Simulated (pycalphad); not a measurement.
## Effect of Ti content in W-Ti

Computed with pycalphad from the COST 507 light-alloy database (1999), at 1 atm. No gas phase is included, though pure Ti would boil below 3412 °C. The database dates from 1999; later assessments differ in places, in temperatures and in the compounds included. Amounts are mole fractions of atoms. Diffusion is slow at the low end, where real alloys seldom reach equilibrium.

**Question.** One of these alloys has its liquidus at 3407 °C, its solidus at 3369 °C, and holds bcc 1.00 at 277 °C. Which?
A. W-0.92Ti (at.%)
B. W-1.85Ti (at.%)
C. W-4.92Ti (at.%)
D. W-3.69Ti (at.%)
E. W-0.62Ti (at.%)

**Answer.** A, W-0.92Ti (at.%). The others: W-0.62Ti (at.%), liquidus 3412, solidus 3386; W-1.85Ti (at.%), liquidus 3393, solidus 3317; W-3.69Ti (at.%), liquidus 3366, solidus 3216; W-4.92Ti (at.%), liquidus 3348, solidus 3150
